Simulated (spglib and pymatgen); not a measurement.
**YbAl2Pd in Cmcm**

Space group Cmcm (No. 63); a = 4.285 Å, b = 9.963 Å, c = 7.270 Å, α = β = γ = 90.00°

| atom | site | symmetry | x | y | z |
|---|---|---|---|---|---|
| Yb | 4c | m2m | 0.0000 | 0.5635 | 0.2500 |
| Al | 8f | m.. | 0.0000 | 0.1516 | 0.5556 |
| Pd | 4c | m2m | 0.0000 | 0.2840 | 0.2500 |

All Al atoms are moved by 0.15 Å along [100], the rest is kept.

Task: Which space group has the crystal after this change?

Result: Orthorhombic, point group mm2 (order 4, from 8), Pearson symbol oS16. Geometry alone; nothing is said of energy. Sites in one of the equivalent settings:

Space group Ama2 (No. 40); a = 7.2700 Å, b = 9.9631 Å, c = 4.2855 Å, α = 90.00°, β = 90.00°, γ = 90.00°

```
atom  site  symmetry       x       y       z
----  ----  --------  ------  ------  ------
Yb      4b       m..  0.2500  0.4365  0.0000
Al      8c         1  0.0556  0.1516  0.0350
Pd      4b       m..  0.2500  0.2160  0.5000
```

Coordinates from mp-1080600 of the Materials Project (computed, not measured). Worked out with spglib and pymatgen to 0.01 Å.
